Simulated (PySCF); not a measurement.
CH3BrCl2Si, SMILES Cl[Si](C)(Br)Cl. The structure is a stationary point at TPSSh-D3(BJ)/def2-SVP.

**Question.** Give the equilibrium geometry at TPSSh-D3(BJ)/def2-SVP (PySCF confirms it by a frequency run) as a Z-matrix, and its point group. (The exact figures need the calculation; the answer reports its results.)

**Answer.** point group Cs.
```
Si
C 1 1.8566
H 2 1.1008 1 110.02
H 2 1.1008 3 108.97 1 -120.69
H 2 1.1012 3 109.00 4 -118.84
Cl 1 2.0626 2 110.38 3 60.22
Cl 1 2.0626 2 110.38 3 179.72
Br 1 2.2190 2 110.56 3 -60.03
```
Charge 0, spin multiplicity 1.
